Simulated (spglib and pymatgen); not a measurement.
## Zr₆Be₁₅Pd₈: one structure

Zr₆Be₁₅Pd₈: cubic, a = 11.4386 Å, b = 11.4386 Å, c = 11.4386 Å, α = 90.00°, β = 90.00°, γ = 90.00°.

Task: Give the spacings of the planes (312) and (-1 1 0) and the angle between them.

Result: d(312) = 3.057 Å, d(-1 1 0) = 8.088 Å, angle between normals 112.2°; both lie in the zone [-1 -1 2].

Task: Compute d for (-1 -2 3) and (110) and their interplanar angle.

Result: d(-1 -2 3) = 3.057 Å, d(110) = 8.088 Å, angle between normals 124.5°; both lie in the zone [-3 3 1].

Task: Compute d for (-2 2 3) and (010) and their interplanar angle.

Result: d(-2 2 3) = 2.774 Å, d(010) = 11.439 Å, angle between normals 61.0°; both lie in the zone [-3 0 -2].

Structure: Materials Project mp-1207398, relaxed with DFT. By spglib and pymatgen, symprec 0.01 Å.
